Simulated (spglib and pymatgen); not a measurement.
```cif
data_Cl18Mn6Na6
_chemical_formula_sum 'Na6 Mn6 Cl18'
_space_group_name_H-M_alt 'R-3 :H'
_space_group_IT_number 148
_space_group_name_Hall '-R 3'
_cell_length_a 6.57472
_cell_length_b 6.57472
_cell_length_c 18.52401
_cell_angle_alpha 90.000
_cell_angle_beta 90.000
_cell_angle_gamma 120.000
loop_
_atom_site_label
_atom_site_type_symbol
_atom_site_symmetry_multiplicity
_atom_site_Wyckoff_symbol
_atom_site_fract_x
_atom_site_fract_y
_atom_site_fract_z
_atom_site_occupancy
Na1 Na 6 c 0.00000 0.00000 0.14629 1
Mn1 Mn 6 c 0.00000 0.00000 0.34025 1
Cl1 Cl 18 f 0.02786 0.32268 0.25542 1
```

**Question.** With the formal charges Na +1, Mn +2, Cl -1, give the electrostatic site potentials and the Ewald energy per formula unit.

**Answer.** Ewald energy -35.93 eV per NaMnCl3 (-3466 kJ/mol). Potentials: Na (6c) -9.62 V, Mn (6c) -16.45 V, Cl (18f) 9.78 V (zero of potential: the cell average). This is the point-charge term alone, without repulsion, polarisation or covalency.

Coordinates from mp-27176 of the Materials Project (computed, not measured). (spglib and pymatgen; tolerance 0.01 Å.)
